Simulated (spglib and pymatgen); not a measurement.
Space group P2₁/c (No. 14); a = 6.4973 Å, b = 8.4273 Å, c = 6.9857 Å, α = γ = 90.00°, β = 114.76°

```tsv
atom	site	symmetry	x	y	z
Na	4e	1	0.2434	0.4169	0.2264
V	4e	1	0.7456	0.2408	0.0194
P	4e	1	0.2498	0.0681	0.2483
O	4e	1	0.8449	0.4637	0.1258
O	4e	1	0.2476	0.6831	0.2480
O	4e	1	0.4281	0.1824	0.3986
O	4e	1	0.3560	0.9645	0.1315
O	4e	1	0.0632	0.1735	0.0912
```

Question: Generate every atomic position in the conventional cell.

Answer: 32 atoms, in fractional coordinates:

```tsv
atom	x	y	z
Na	0.2434	0.0831	0.7264
Na	0.2434	0.4169	0.2264
Na	0.7566	0.5831	0.7736
Na	0.7566	0.9169	0.2736
V	0.2544	0.7408	0.4806
V	0.2544	0.7592	0.9806
V	0.7456	0.2408	0.0194
V	0.7456	0.2592	0.5194
P	0.2498	0.0681	0.2483
P	0.2498	0.4319	0.7483
P	0.7502	0.5681	0.2517
P	0.7502	0.9319	0.7517
O	0.1551	0.5363	0.8742
O	0.1551	0.9637	0.3742
O	0.8449	0.0363	0.6258
O	0.8449	0.4637	0.1258
O	0.2476	0.6831	0.2480
O	0.2476	0.8169	0.7480
O	0.7524	0.1831	0.2520
O	0.7524	0.3169	0.7520
O	0.4281	0.1824	0.3986
O	0.4281	0.3176	0.8986
O	0.5719	0.6824	0.1014
O	0.5719	0.8176	0.6014
O	0.3560	0.5355	0.6315
O	0.3560	0.9645	0.1315
O	0.6440	0.0355	0.8685
O	0.6440	0.4645	0.3685
O	0.0632	0.1735	0.0912
O	0.0632	0.3265	0.5912
O	0.9368	0.6735	0.4088
O	0.9368	0.8265	0.9088
```

Coordinates from mp-19291 of the Materials Project (computed, not measured). (spglib and pymatgen; tolerance 0.01 Å.)
